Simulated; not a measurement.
Species: AlF, charge 0, multiplicity 3. This is an excited triplet: at this geometry the singlet lies 3.28 eV lower at CCSD(T)/CBS(aug-cc-pV(T+d)Z,aug-cc-pV(Q+d)Z). 
Coordinates optimised at B3LYP-D3(BJ)/def2-TZVP:
```xyz
2

Al     0.0000     0.0000    -0.6815
F      0.0000     0.0000     0.9844
```
Charge 0, spin multiplicity 3.

Basis-set convergence of Hartree-Fock and MP2 correlation energies (hartree) with the program. Cores are frozen in the correlated levels unless marked. UHF or UKS for open shells. Spin-orbit coupling is left out. Non-relativistic.

```tsv
basis	functions	E(HF)	E(corr, MP2)
def2-SVPD	47	-341.18359	-0.22331
def2-TZVPPD	88	-341.38958	-0.28490
def2-QZVPPD	142	-341.40157	-0.31080
```

Extrapolating the two largest sets (X = 3 and 4) as X^-3: E(corr) = (64·(-0.31080) - 27·(-0.28490))/37 = -0.3297 Eh, an estimate of the basis-set limit. The largest set recovers 94.3 % of it, the smallest 67.7 %.
